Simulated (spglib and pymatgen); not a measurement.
Simulated powder pattern, Cu Kα1, λ = 1.54056 Å (kinematic, ideal powder, no thermal factors, no anomalous dispersion; the 14 strongest lines at most, above 1 %, up to 2θ = 90°):

| 2θ (°) | I/Imax (%) |
|---|---|
| 28.06 | 5.8 |
| 29.08 | 49 |
| 30.26 | 35 |
| 31.96 | 100 |
| 36.31 | 28 |
| 47.96 | 12 |
| 49.65 | 27 |
| 54.83 | 20 |
| 58.58 | 6.9 |
| 59.26 | 31 |
| 60.28 | 16 |
| 77.09 | 7.5 |
| 81.77 | 14 |
| 84.12 | 11 |

To which candidate does the pattern belong?
A) Pm3Pr, I4/mmm (No. 139), a = b = 5.2069 Å, c = 10.3480 Å, α = β = γ = 90.00°
B) Pr2Ho, P-6m2 (No. 187), a = b = 3.6690 Å, c = 35.4174 Å, α = β = 90.00°, γ = 120.00°
C) PmPr3, I4/mmm (No. 139), a = b = 5.2535 Å, c = 10.4431 Å, α = β = γ = 90.00°
D) Ho3Mg, P4/mmm (No. 123), a = b = 3.5562 Å, c = 9.2490 Å, α = β = γ = 90.00°

B, Pr2Ho, P-6m2 (No. 187), a = b = 3.6690 Å, c = 35.4174 Å, α = β = 90.00°, γ = 120.00°

Other candidates: Ho3Mg, DFT-relaxed, Materials Project mp-1224013; PmPr3, DFT-relaxed, Materials Project mp-1186635; Pm3Pr, DFT-relaxed, Materials Project mp-1186526.

Structure: Materials Project mp-1219889, relaxed with DFT. By spglib and pymatgen, symprec 0.01 Å.
